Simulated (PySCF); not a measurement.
Gas-phase reaction: 2 C₂F₆ + 4 C₂H₆ → 3 CF₄ + 3 C₃H₈

Computed with PySCF and rigid-rotor harmonic-oscillator thermochemistry at 1 bar. † marks an energy on the PBE0/def2-TZVP geometry and frequencies; other levels use their own. CCSD(T) freezes the core. All species are closed-shell singlets. CCSD(T) isn't extrapolated to the basis-set limit. The harmonic model lacks anharmonicity and excited electronic states, which grow with temperature; levels with a mode under 35 cm⁻¹ are left out. Internal rotation in C₂F₆, C₂H₆, C₃H₈ is treated as a harmonic vibration of one conformer, which makes the entropy rough.

ΔH° and ΔS° at 298 K: CCSD(T)/def2-SVP† -113 kJ, 16 J/K; PBE/def2-SVP -89 kJ, 9 J/K; PBE/def2-TZVP† -79 kJ, 16 J/K; PBE0/def2-QZVP† -95 kJ, 16 J/K; r2SCAN/def2-TZVP† -82 kJ, 16 J/K.

**Question.** With the heat capacities included, give log10 K (1 bar) at 500, 1200, 1600, 1800, 2500 K from CCSD(T)/def2-SVP†, PBE/def2-SVP, PBE/def2-TZVP†, PBE0/def2-QZVP†, r2SCAN/def2-TZVP†.

**Answer.** 
| T (K) | CCSD(T)/def2-SVP† | PBE/def2-SVP | PBE/def2-TZVP† | PBE0/def2-QZVP† | r2SCAN/def2-TZVP† |
|---|---|---|---|---|---|
| 500 | 12.6 | 9.7 | 9.0 | 10.7 | 9.3 |
| 1200 | 5.4 | 4.1 | 4.0 | 4.7 | 4.1 |
| 1600 | 4.2 | 3.0 | 3.1 | 3.6 | 3.1 |
| 1800 | 3.7 | 2.7 | 2.7 | 3.2 | 2.8 |
| 2500 | 2.8 | 1.9 | 2.1 | 2.4 | 2.1 |
